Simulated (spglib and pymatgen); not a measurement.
This cell was written in a non-standard basis with a shifted origin.

```cif
data_Cl4Hg4P2
_chemical_formula_sum 'Cl4 Hg4 P2'
_space_group_name_H-M_alt 'P 1'
_space_group_IT_number 1
_cell_length_a 6.03521
_cell_length_b 11.28006
_cell_length_c 8.79787
_cell_angle_alpha 92.948
_cell_angle_beta 116.993
_cell_angle_gamma 139.578
loop_
_space_group_symop_operation_xyz
  'x, y, z'
loop_
_atom_site_label
_atom_site_type_symbol
_atom_site_fract_x
_atom_site_fract_y
_atom_site_fract_z
_atom_site_occupancy
Cl1 Cl 0.85823 0.03181 0.11200 1
Cl2 Cl 0.07675 0.69557 0.49693 1
Cl3 Cl 0.52251 0.58657 0.66676 1
Cl4 Cl 0.30399 0.92281 0.28183 1
Hg1 Hg 0.69037 0.80919 0.38938 1
Hg2 Hg 0.19037 0.30919 0.88938 1
Hg3 Hg 0.91208 0.53090 0.68272 1
Hg4 Hg 0.46866 0.08748 0.09604 1
P1 P 0.74425 0.36307 0.02752 1
P2 P 0.63649 0.25531 0.75124 1
```

**Question.** What is the symmetry of this crystal? Give space group, standard cell and sites.

**Answer.** Monoclinic, point group 2/m, Pearson symbol mS20; the primitive cell holds 10 atoms. Sites, in one of the equivalent choices of origin:

Space group C2/m (No. 12); a = 8.889 Å, b = 8.166 Å, c = 7.747 Å, α = γ = 90.00°, β = 116.58°

```tsv
atom	site	symmetry	x	y	z
Hg	4e	-1	0.2500	0.2500	0.0000
Hg	4i	m	0.2933	0.0000	0.5716
P	4i	m	0.1381	0.5000	0.0843
Cl	4h	2	0.5000	0.2226	0.5000
Cl	4i	m	0.1076	0.0000	0.2212
```

The structure is the DFT-relaxed one (GGA, GGA+U or r2SCAN) of Materials Project entry mp-29679. By spglib and pymatgen, symprec 0.01 Å.
